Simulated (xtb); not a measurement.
NaH, SMILES [NaH]. All values are semi-empirical tight-binding results from xtb (GFN2-xTB unless named), good for trends rather than for accurate numbers. Geometry: GFN2-xTB.

Optimised geometry:

Bonds (Å): Na1–H2 1.565.

For metal compounds this method's bond lengths and energies can be far off.

* **point group as xtb finds it**: C∞v
* **orbital gap**: 3.92 eV

Give the atomic charges. (Estimate from the structure and the level; the computed values follow.)

charges (e) Na1 0.49, H2 -0.49.
